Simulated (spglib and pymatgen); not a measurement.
Space group R-3, hexagonal axes (No. 148); a = b = 4.8975 Å, c = 16.0563 Å, α = β = 90.00°, γ = 120.00°

```json
[
 {"atom": "Ho", "site": "3a", "symmetry": "-3.", "x": "0.0000", "y": "0.0000", "z": "0.0000"},
 {"atom": "Sc", "site": "3b", "symmetry": "-3.", "x": "0.0000", "y": "0.0000", "z": "0.5000"},
 {"atom": "B", "site": "6c", "symmetry": "3.", "x": "0.0000", "y": "0.0000", "z": "0.2454"},
 {"atom": "O", "site": "18f", "symmetry": "1", "x": "0.0181", "y": "0.2921", "z": "0.2468"}
]
```

Question: Which tensor components does the point group allow?

Answer: Point group: -3
Centre of inversion: yes
Chiral (Sohncke) group: no
Spontaneous polarisation: forbidden
Dielectric tensor: 2 independent; non-zero ε11, ε22, ε33
Piezoelectric tensor: all zero
Elastic tensor: 7 independent; non-zero C11, C12, C13, C14, C15, C22, C23, C24, C25, C33, C44, C46, C55, C56, C66

(Cartesian frame: a along x, b in the xy plane; Voigt indices.)

Coordinates from mp-1223873 of the Materials Project (computed, not measured). Analysis: spglib and pymatgen, 0.01 Å.
